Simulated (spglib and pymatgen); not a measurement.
# Eu$_{2}$Re$_{6}$S$_{11}$: a form to analyse

Eu$_{2}$Re$_{6}$S$_{11}$: trigonal, a = 9.1094 Å, b = 9.1094 Å, c = 31.7361 Å, α = 90.00°, β = 90.00°, γ = 120.00°.

Problem. Give the spacings of the planes (231) and (1 0 -1) and the angle between them.

Solution. d(231) = 1.807 Å, d(1 0 -1) = 7.656 Å, angle between normals 40.2°; both lie in the zone [-1 1 -1].

Problem. Compute d for (1 -1 0) and (233) and their interplanar angle.

Solution. d(1 -1 0) = 7.889 Å, d(233) = 1.784 Å, angle between normals 96.5°; both lie in the zone [-3 -3 5].

Problem. Compute d for (1 2 -1) and (-1 3 -2) and their interplanar angle.

Solution. d(1 2 -1) = 2.969 Å, d(-1 3 -2) = 2.930 Å, angle between normals 38.2°; both lie in the zone [-1 3 5].

The structure is the DFT-relaxed one (GGA, GGA+U or r2SCAN) of Materials Project entry mp-572604. (spglib and pymatgen; tolerance 0.01 Å.)
